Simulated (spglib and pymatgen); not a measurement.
## Sr₂VClO₄: one structure

Space group Pbcm (No. 57); a = 6.652 Å, b = 7.590 Å, c = 11.647 Å, α = β = γ = 90.00°

| atom | site | symmetry | x | y | z |
|---|---|---|---|---|---|
| Sr | 4d | ..m | 0.1377 | 0.4666 | 0.2500 |
| Sr | 4c | 2.. | 0.6243 | 0.2500 | 0.0000 |
| V | 4c | 2.. | 0.1279 | 0.2500 | 0.0000 |
| Cl | 4d | ..m | 0.4929 | 0.1918 | 0.2500 |
| O | 8e | 1 | 0.2852 | 0.4273 | 0.0296 |
| O | 8e | 1 | 0.0283 | 0.7259 | 0.1197 |

Task: Which reflections appear in the electron diffraction pattern down [011]?

Result: one of each Friedel pair, out to 0.50 1/Å (kinematic intensities, thin crystal, no double diffraction; above 0.5 % of the strongest):

| hkl | g (1/Å) | d (Å) | I (%) |
|---|---|---|---|
| 100 | 0.150 | 6.652 | 4.8 |
| 1 1 -1 | 0.218 | 4.597 | 32 |
| 1 -1 1 | 0.218 | 4.597 | 32 |
| 200 | 0.301 | 3.326 | 5.1 |
| 0 2 -2 | 0.315 | 3.179 | 100 |
| 2 1 -1 | 0.339 | 2.947 | 21 |
| 2 -1 1 | 0.339 | 2.947 | 21 |
| 1 2 -2 | 0.349 | 2.869 | 20 |
| 1 -2 2 | 0.349 | 2.869 | 20 |
| 2 2 -2 | 0.435 | 2.298 | 1.2 |
| 2 -2 2 | 0.435 | 2.298 | 1.2 |
| 300 | 0.451 | 2.217 | 2.5 |
| 3 1 -1 | 0.478 | 2.094 | 2.2 |
| 3 -1 1 | 0.478 | 2.094 | 2.2 |
| 1 3 -3 | 0.495 | 2.020 | 4.3 |
| 1 -3 3 | 0.495 | 2.020 | 4.3 |

The structure is the DFT-relaxed one (GGA, GGA+U or r2SCAN) of Materials Project entry mp-558952. Analysis: spglib and pymatgen, 0.01 Å.
